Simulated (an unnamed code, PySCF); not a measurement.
AlF, SMILES [F][Al] (connectivity only; charge and spin as stated), neutral, multiplicity 1. Atoms are numbered in the order given.

```xyz
2

Al     0.0000     0.0000    -0.6822
F      0.0000     0.0000     0.9831
```
Charge 0, spin multiplicity 1.

Geometry: PBE0-D3(BJ)/def2-TZVPD.

Two levels are set side by side: PBE-D3(BJ)/def2-TZVPD (unnamed code) and PBE0-D3(BJ)/def2-TZVPD (unnamed code). Each level has its own optimised geometry; the coordinates shown are those of the second. Frequencies come from the Hessian of PySCF at each geometry. Differences are taken from unrounded values.

| quantity | PBE0-D3(BJ) | PBE-D3(BJ) | PBE-D3(BJ) minus PBE0-D3(BJ) |
|---|---|---|---|
| bond Al1–F2 (Å) | 1.665 | 1.686 | 0.021 |
| highest harmonic wavenumber (cm⁻¹) | 781 | 742 | -39 |
| mean harmonic wavenumber (cm⁻¹) | 781 | 742 | -39 |
| zero-point energy (kcal/mol) | 1.12 | 1.06 | -0.06 |
